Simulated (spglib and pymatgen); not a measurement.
Film: In2Au3, P-3m1 (No. 164), a = b = 4.6202 Å, c = 5.7462 Å, α = β = 90.00°, γ = 120.00°.

Substrate: ZnO, P6₃mc (No. 186), a = b = 3.2373 Å, c = 5.2221 Å, α = β = 90.00°, γ = 120.00°; face (110).

Problem. Find a small coincidence cell for low-index faces of In2Au3 on ZnO (110), and its misfit.

Solution. This is not unique; one that fits is lattice matching after Zur and McGill, cells up to 250 Å², about 3 % in length and 1 % in angle, strain as put on the film; geometry alone, chemistry at the interface ignored.

```csv
film face,film meshes,substrate meshes,area (Å²),side 1 (Å),side 2 (Å),angle (°),strain 1 (%),strain 2 (%)
(001),none,–,–,–,–,–,–,–
(100),8,7,205.0,5.61,36.55,90.0,-2.4,-1.1
(110),2,3,87.8,5.61,15.67,90.0,-2.4,-2.1
(012),none,–,–,–,–,–,–,–
```

ZnO: The structure is the DFT-relaxed one (GGA, GGA+U or r2SCAN) of Materials Project entry mp-2133.

Structure: Materials Project mp-1017579, relaxed with DFT. Analysis: spglib and pymatgen, 0.01 Å.
